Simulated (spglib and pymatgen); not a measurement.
## CsNdS₂ in R-3m

Space group R-3m, hexagonal axes (No. 166); a = b = 4.232 Å, c = 24.343 Å, α = β = 90.00°, γ = 120.00°

```
atom  site  symmetry       x       y       z
----  ----  --------  ------  ------  ------
Cs      3a       -3m  0.0000  0.0000  0.0000
Nd      3b       -3m  0.0000  0.0000  0.5000
S       6c        3m  0.0000  0.0000  0.2290
```

Task: Generate every atomic position in the conventional cell.

Result: 12 atoms, in fractional coordinates:

```tsv
atom	x	y	z
Cs	0.0000	0.0000	0.0000
Cs	0.3333	0.6667	0.6667
Cs	0.6667	0.3333	0.3333
Nd	0.0000	0.0000	0.5000
Nd	0.3333	0.6667	0.1667
Nd	0.6667	0.3333	0.8333
S	0.0000	0.0000	0.2290
S	0.0000	0.0000	0.7710
S	0.3333	0.6667	0.4377
S	0.3333	0.6667	0.8957
S	0.6667	0.3333	0.1043
S	0.6667	0.3333	0.5623
```

Coordinates from mp-9081 of the Materials Project (computed, not measured). Analysis: spglib and pymatgen, 0.01 Å.
